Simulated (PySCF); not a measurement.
Input for PySCF: R-HF/3-21G on C4H10O (SMILES CCOCC).

```python
from pyscf import gto, scf, dft, mp
from pyscf.data.elements import chemcore

mol = gto.M(
    atom='''
    C     2.32837283    0.55080523   -0.36790296
    C     1.21725393   -0.32123143    0.17546165
    O    -0.02621653    0.26438317   -0.15969478
    C    -1.13816699   -0.47488639    0.30779738
    C    -2.40661631    0.23693915   -0.11007621
    H     2.24928372    0.63987781   -1.45216736
    H     2.27502838    1.55150448    0.06287273
    H     3.30172938    0.12039556   -0.12547582
    H     1.30115887   -0.41970232    1.26762151
    H     1.27833484   -1.33468168   -0.24733215
    H    -1.08971648   -0.56950646    1.40245140
    H    -1.11070610   -1.49292846   -0.10739647
    H    -3.28281328   -0.31225048    0.23937482
    H    -2.45945094    0.31857490   -1.19651882
    H    -2.43747530    1.24270694    0.31098507
    ''',
    basis='3-21g',
    charge=0, spin=0, verbose=3, max_memory=1800)
mf = scf.RHF(mol)
mf.conv_tol = 1e-8
mf.max_cycle = 100
mf.kernel()
if not mf.converged:
    mf = mf.newton().run(mf.mo_coeff, mf.mo_occ)
```

Q: What total energy does the run end on?

A: -230.8598 hartree.
